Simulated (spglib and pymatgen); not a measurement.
```cif
data_Nd4Sc4Si4
_chemical_formula_sum 'Nd4 Sc4 Si4'
_space_group_name_H-M_alt 'I4/mmm'
_space_group_IT_number 139
_space_group_name_Hall '-I 4 2'
_cell_length_a 4.28831
_cell_length_b 4.28831
_cell_length_c 15.87710
_cell_angle_alpha 90.000
_cell_angle_beta 90.000
_cell_angle_gamma 90.000
loop_
_atom_site_label
_atom_site_type_symbol
_atom_site_symmetry_multiplicity
_atom_site_Wyckoff_symbol
_atom_site_fract_x
_atom_site_fract_y
_atom_site_fract_z
_atom_site_occupancy
Nd1 Nd 4 e 0.00000 0.00000 0.32308 1
Sc1 Sc 4 c 0.00000 0.50000 0.00000 1
Si1 Si 4 e 0.00000 0.00000 0.12138 1
```

What layers does a cut along (101) meet, and what is the surface unit cell?

Surface mesh 4.288 Å × 8.498 Å, angle 104.6°, area 35.26 Å². The stacking repeats (up to a lateral shift) every 4.140 Å. Layers (atoms within 0.1 Å grouped), per mesh:

```csv
layer,height (Å),atoms,gap to next (Å)
1,0.00,Si,0.50
2,0.50,Sc,0.50
3,1.01,Si,0.84
4,1.84,Nd,0.73
5,2.57,Sc,0.73
6,3.30,Nd,0.84
```

Coordinates from mp-1077558 of the Materials Project (computed, not measured). By spglib and pymatgen, symprec 0.01 Å.
